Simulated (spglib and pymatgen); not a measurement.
**NdP: a form to analyse**

The cell below is in an arbitrary setting: basis, origin, orientation and order of atoms are not standard.

```
NdP
1.0
   -5.75353     0.89436     1.00407
    3.17462     2.37825    -1.31199
    5.44864     1.19298    -4.61041
Nd P
1 1
Direct
  0.82534   0.27375   0.29296
  0.32534   0.27375   0.29296
```

Problem. Find the space group, the conventional cell and the occupied Wyckoff positions.

Solution. Cubic, point group m-3m, Pearson symbol cF8, rock salt structure; the primitive cell holds 2 atoms. Sites, in one of the equivalent choices of origin:

Space group Fm-3m (No. 225); a = b = c = 5.909 Å, α = β = γ = 90.00°

```csv
atom,site,symmetry,x,y,z
Nd,4a,m-3m,0.0000,0.0000,0.0000
P,4b,m-3m,0.5000,0.5000,0.5000
```

Coordinates from mp-2823 of the Materials Project (computed, not measured). (spglib and pymatgen; tolerance 0.01 Å.)
